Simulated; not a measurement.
Band structure of ScAu2 (P1, 3 atoms in the cell).

```
CELL_PARAMETERS angstrom
     -1.77209     1.77209     4.38851
      1.77209    -1.77209     4.38851
      1.77209     1.77209    -4.38851
ATOMIC_POSITIONS crystal
  Sc 0.00283 0.00434 0.00551
  Au 0.65758 0.66121 0.99910
  Au 0.33959 0.33445 0.99540
```

Method of the run: LDA (PW92), PAW files made with PBE (plane waves).

Settings: kpoints.mp_grid.grid = 6 6 7; hamiltonian.xc = lda; hamiltonian.pseudopotentials = {kind: paw} (the program's default PAW files); scf.occupations.method = fermi_dirac; scf.occupations.width = 0.1 eV; kpoints.band_path.npoints = 8.

The starting cell comes from a database of computed structures (which also holds hypothetical and non-ambient phases and stackings), without a prior relaxation at this level. Its atoms were displaced at random from the sites of space group no. 139. Spin-orbit coupling is off.

Levels in eV from the Fermi level, bands 22 to 29:
```csv
point,22,23,24,25,26,27,28,29
Γ,-4.33,-3.27,-0.89,1.14,1.26,1.27,2.40,2.71
X,-3.32,-2.60,-1.06,-0.90,1.50,1.55,1.65,3.05
Y,-3.36,-2.66,-1.68,-0.54,1.55,1.71,2.42,3.08
S,-3.04,-2.75,-2.50,-1.71,1.45,1.79,1.84,2.74
Z,-3.52,-3.50,-2.65,1.04,2.29,2.29,2.43,2.82
S1,-3.04,-2.75,-2.50,-1.71,1.45,1.79,1.84,2.74
N,-3.04,-3.03,-2.43,0.31,0.71,1.84,1.97,2.80
P,-3.38,-2.56,-1.06,-1.05,0.69,2.72,2.72,3.05
Y1,-3.36,-2.66,-1.68,-0.54,1.55,1.71,2.42,3.08
```

Bands cross the Fermi level along this path, so the cell is metallic at this level.

Keys are those of the program.
